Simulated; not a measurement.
**One base run on ZrSeO (P1, 12 atoms in the cell) and variants with one or two settings moved**

```xyz
12
Lattice="5.8874 0.0000 0.0000 0.0000 5.8874 0.0000 0.0000 0.0000 5.8874" Properties=species:S:1:pos:R:3 pbc="T T T"
Zr     0.4102     0.4867     0.3828
Zr     2.4863     5.4271     3.4370
Zr     3.4413     2.3595     5.3816
Zr     5.3493     3.4837     2.4756
Se     0.9276     4.0045     4.8458
Se     2.0144     1.9516     1.9784
Se     3.8892     4.8439     0.9225
Se     4.9376     0.9517     3.9289
O      0.8375     4.9018     2.1170
O      2.1850     0.9557     5.0670
O      3.8747     3.8449     3.7878
O      4.9712     2.1131     0.9999
```

Base run A: the program with HSE06, self-consistent single point.

Its settings: basis.ecutwfc = 420 eV; kpoints.mp_grid.grid = 2 2 2; hamiltonian.xc = hse06; hamiltonian.pseudopotentials = {kind: paw}, with the files named one by one; scf.occupations.method = fixed.

The starting cell comes from a database of computed structures (which also holds hypothetical and non-ambient phases and stackings), without a prior relaxation at this level. Its atoms were displaced at random from the sites of space group no. 198. In the base run, forces exceed 1 eV/Å. The program's pressure includes its estimate of the finite-basis (Pulay) stress.

ΔF is the free energy per atom less that of run A. A dash stands where there is no value to compare (another energy zero or no entropy term, no result, no spin, no clean gap, or a mesh too coarse for one). Total energies depend on the potentials, the functional and any Hubbard or dispersion term, so they are compared only between runs that share all of them.

Runs D sample the zone with one or two k-points, far too few for so small a cell.

Run A gave: pressure (GPa) 0.17; largest force (eV/Å) 3.449; gap on the mesh (eV) 2.784; k-points 8.

Runs:
- B: hamiltonian.xc: hse06 → pbesol; hamiltonian.pseudopotentials: {kind: paw}, with the files named one by one → {kind: paw} (the program's default PAW files) [PBEsol]
- C: hamiltonian.xc: hse06 → pbe0 [PBE0]
- D: kpoints.mp_grid.grid: 2 2 2 → 1 1 1
- E: scf.convergence.dr2_threshold: default (1e-07 eV) → 1e-10 eV
- F: scf.mixing.algorithm: default (the program chose MSR1) → anderson; scf.mixing.beta: default → 0.7

**Question.** What does run B change against A?

**Answer.** The pressure goes from 0.17 to -1.32 GPa, the largest force goes from 3.449 to 3.342 eV/Å and the gap on the mesh goes from 2.784 to 1.785 eV.

**Question.** What does run D change against A?

**Answer.** The free energy goes up by 162 meV/atom, the pressure goes from 0.17 to 2.38 GPa, the largest force goes from 3.449 to 3.099 eV/Å and the gap on the mesh goes from 2.784 to 3.422 eV.

**Question.** What does run C change against A?

**Answer.** The pressure moves little (0.17 to 0.19 GPa), the largest force goes from 3.449 to 3.465 eV/Å and the gap on the mesh goes from 2.784 to 3.502 eV.

```json
[
 {"run": "A", "ΔF (meV/atom)": "0.00", "pressure (GPa)": "0.17", "largest force (eV/Å)": "3.449", "gap on the mesh (eV)": "2.784", "k-points": "8"},
 {"run": "B", "ΔF (meV/atom)": "–", "pressure (GPa)": "-1.32", "largest force (eV/Å)": "3.342", "gap on the mesh (eV)": "1.785", "k-points": "8"},
 {"run": "C", "ΔF (meV/atom)": "–", "pressure (GPa)": "0.19", "largest force (eV/Å)": "3.465", "gap on the mesh (eV)": "3.502", "k-points": "8"},
 {"run": "D", "ΔF (meV/atom)": "162.0", "pressure (GPa)": "2.38", "largest force (eV/Å)": "3.099", "gap on the mesh (eV)": "3.422", "k-points": "1"},
 {"run": "E", "ΔF (meV/atom)": "0.00", "pressure (GPa)": "0.17", "largest force (eV/Å)": "3.449", "gap on the mesh (eV)": "2.784", "k-points": "8"},
 {"run": "F", "ΔF (meV/atom)": "0.00", "pressure (GPa)": "0.17", "largest force (eV/Å)": "3.448", "gap on the mesh (eV)": "2.784", "k-points": "8"}
]
```

Keys are those of the program.
